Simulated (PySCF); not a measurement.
Gas-phase reaction: HfCl4.H2O + 2 ClO ⇌ HfCl4 + O + 2 HOCl

Computed with PySCF and rigid-rotor harmonic-oscillator thermochemistry at 1 bar. † marks an energy on the PBE0/def2-TZVP geometry and frequencies. Open shells (unrestricted): ClO (multiplicity 2, electronic degeneracy 4), O (multiplicity 3, electronic degeneracy 9); the rest are closed-shell singlets. Spin-orbit splitting is ignored; it lowers the true energy and changes the entropy of ClO, O. B3LYP is the form with VWN-RPA correlation. Hf: scalar-relativistic def2 core potential, no spin-orbit coupling. Adducts (HfCl4.H2O) have no counterpoise correction, and HF, PBE, BLYP, B3LYP and PBE0 lack dispersion. HfCl4.H2O: computed as isolated molecules; such fragments, hydroxides, amides, oligomers or adducts are transient or little studied in the gas. The harmonic model lacks anharmonicity and excited electronic states, which grow with temperature; levels with a mode under 35 cm⁻¹ are left out. Soft modes under 120 cm⁻¹ make the harmonic entropy rough for HfCl4.H2O, HfCl4.

```json
[
 {"level": "B3LYP/def2-TZVP†", "ΔE electronic, kJ": "207", "ΔH°(298 K), kJ": "202", "ΔS°(298 K), J/K": "108", "ΔG°(1200 K), kJ": "82"},
 {"level": "BLYP/def2-TZVP†", "ΔE electronic, kJ": "229", "ΔH°(298 K), kJ": "224", "ΔS°(298 K), J/K": "108", "ΔG°(1200 K), kJ": "104"},
 {"level": "M06-2X/def2-TZVP†", "ΔE electronic, kJ": "200", "ΔH°(298 K), kJ": "196", "ΔS°(298 K), J/K": "108", "ΔG°(1200 K), kJ": "76"},
 {"level": "PBE/def2-TZVP†", "ΔE electronic, kJ": "247", "ΔH°(298 K), kJ": "242", "ΔS°(298 K), J/K": "108", "ΔG°(1200 K), kJ": "122"},
 {"level": "PBE0/def2-SVP†", "ΔE electronic, kJ": "209", "ΔH°(298 K), kJ": "205", "ΔS°(298 K), J/K": "108", "ΔG°(1200 K), kJ": "85"},
 {"level": "LDA/def2-TZVP†", "ΔE electronic, kJ": "313", "ΔH°(298 K), kJ": "309", "ΔS°(298 K), J/K": "108", "ΔG°(1200 K), kJ": "189"},
 {"level": "ωB97M-V/def2-TZVP†", "ΔE electronic, kJ": "208", "ΔH°(298 K), kJ": "204", "ΔS°(298 K), J/K": "108", "ΔG°(1200 K), kJ": "84"},
 {"level": "ωB97X-V/def2-TZVP†", "ΔE electronic, kJ": "214", "ΔH°(298 K), kJ": "210", "ΔS°(298 K), J/K": "108", "ΔG°(1200 K), kJ": "90"}
]
```
ΔH° is lowest at M06-2X/def2-TZVP† and highest at LDA/def2-TZVP†. No reference value is set beside these.
